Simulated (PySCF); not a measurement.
Gas-phase reaction: B(CH3)3 + 2 HCO + 5 C2H6 ⇌ HBO2 + 5 C3H8

Energies from PySCF, thermal terms from the rigid-rotor harmonic-oscillator model, ideal gas at 1 bar. † marks an energy on the PBE0/def2-TZVP geometry and frequencies. CCSD(T) freezes the core. Open shells (unrestricted): HCO (multiplicity 2); the rest are closed-shell singlets. B3LYP is the form with VWN-RPA correlation. Methyl groups turn as free rotors in B(CH3)3. CCSD(T) isn't extrapolated to the basis-set limit. The harmonic model lacks anharmonicity and excited electronic states, which grow with temperature; levels with a mode under 35 cm⁻¹ are left out. Internal rotation in C2H6, C3H8 is treated as a harmonic vibration of one conformer, which makes the entropy rough.

ΔH° and ΔS° at 298 K: B3LYP/def2-TZVP† -551 kJ, -320 J/K; BLYP/def2-TZVP† -512 kJ, -320 J/K; CCSD(T)/def2-SVP† -617 kJ, -320 J/K.

### Question
With the heat capacities included, give log10 K (1 bar) at 600, 1400, 1600, 2000, 2500 K from B3LYP/def2-TZVP†, BLYP/def2-TZVP†, CCSD(T)/def2-SVP†.

### Answer
```csv
T (K),B3LYP/def2-TZVP†,BLYP/def2-TZVP†,CCSD(T)/def2-SVP†
600,31.3,27.8,37.0
1400,4.3,2.8,6.7
1600,1.8,0.5,4.0
2000,-1.5,-2.5,0.2
2500,-4.1,-4.9,-2.7
```
